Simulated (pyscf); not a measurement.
Routes from H₃C–CH₂–O–Ge(OH)(OH)–OH

Candidate steps break at most two bonds and form at most two. Each was searched with GFN2-xTB (tblite) first. Optimised with ωB97X-D3(BJ)/def2-SVP in PySCF. Energies: ωB97M-D3(BJ)/def2-TZVP, eV, from the reactant's lowest minimum found, singlet surface; ΔG‡ with ideal gas, 1 atm, RRHO with modes under 100 cm⁻¹ raised to 100, one conformer, R ln 2 for chiral ones without a mode under 150 cm⁻¹.

```csv
products,type,ΔE‡,ΔE,ΔG‡ 298 K,ΔG‡ 900 K,ν‡ (cm⁻¹)
HO–Ge(OH)(OH)–OH + H₂C=CH₂,elimination,2.88,+0.70,2.66,2.63,1935i
H₃C–Ge(OH)(OH)–OH + H₂C=O,elimination,3.53,+1.19,3.49,3.59,847i
```

Row 1: On the product side the descent ends in a complex, 0.22 eV under the separated species and 2.39 eV under the saddle at ωB97X-D3(BJ)/def2-TZVP. Row 2: On the product side the descent ends in a complex (not fully relaxed), 0.20 eV under the separated species and 2.58 eV under the saddle at ωB97X-D3(BJ)/def2-TZVP. 

Plain bond fissions and candidates not yet searched are not listed, and one of them may be faster. Each barrier is that of the saddle found; lower ones may exist. Elements up to Kr have no core potential and no relativistic terms here.
